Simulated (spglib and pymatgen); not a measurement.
**Er$_{2}$MgNi$_{2}$ in P4/mbm**

Space group P4/mbm (No. 127); a = b = 7.257 Å, c = 3.665 Å, α = β = γ = 90.00°

| atom | site | symmetry | x | y | z |
|---|---|---|---|---|---|
| Er | 4h | m.2m | 0.1714 | 0.3286 | 0.5000 |
| Mg | 2a | 4/m.. | 0.0000 | 0.0000 | 0.0000 |
| Ni | 4g | m.2m | 0.3802 | 0.1198 | 0.0000 |

Do the factor-group analysis of the Γ-point phonons.

Point group 4/mmm, 10 atoms in the primitive cell, 30 modes. Γ = 2A1g + 2A2g + 2B1g + 2B2g + 2Eg + A1u + 3A2u + 2B1u + 6Eu. Acoustic: A2u + Eu. IR active: 2A2u + 5Eu. Raman active: 2A1g + 2B1g + 2B2g + 2Eg. Silent: 2A2g + A1u + 2B1u. (Labels as in phonopy's character tables, standard setting.)

The structure is the DFT-relaxed one (GGA, GGA+U or r2SCAN) of Materials Project entry mp-1205516. Analysis: spglib and pymatgen, 0.01 Å.
